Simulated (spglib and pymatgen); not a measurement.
Space group Pnma (No. 62); a = 8.1040 Å, b = 6.2153 Å, c = 11.0079 Å, α = 90.00°, β = 90.00°, γ = 90.00°

```json
[
 {"atom": "Rb", "site": "4c", "symmetry": ".m.", "x": "0.1583", "y": "0.2500", "z": "0.0800"},
 {"atom": "Rb", "site": "4c", "symmetry": ".m.", "x": "0.0070", "y": "0.7500", "z": "0.2961"},
 {"atom": "Ru", "site": "4c", "symmetry": ".m.", "x": "0.2196", "y": "0.2500", "z": "0.4216"},
 {"atom": "O", "site": "4c", "symmetry": ".m.", "x": "0.1937", "y": "0.7500", "z": "0.0707"},
 {"atom": "O", "site": "4c", "symmetry": ".m.", "x": "0.0018", "y": "0.2500", "z": "0.4244"},
 {"atom": "O", "site": "8d", "symmetry": "1", "x": "0.2978", "y": "0.0177", "z": "0.3472"}
]
```

Problem. Describe the stacking of atomic layers parallel to (011) and the surface mesh of an ideal cut.

Solution. Surface mesh 8.104 Å × 12.641 Å, angle 90.0°, area 102.45 Å². The stacking repeats (up to a lateral shift) every 5.412 Å. Layers (atoms within 0.1 Å grouped), per mesh:

```tsv
layer	height (Å)	atoms	gap to next (Å)
1	0.00	O2	0.20
2	0.20	Rb2 Ru2 O2	0.83
3	1.03	O4	0.70
4	1.73	Rb2	0.50
5	2.22	Rb2	0.70
6	2.92	O4	0.83
7	3.75	O2 Ru2 Rb2	0.20
8	3.95	O2	1.46
```

Coordinates from mp-542697 of the Materials Project (computed, not measured). Worked out with spglib and pymatgen to 0.01 Å.
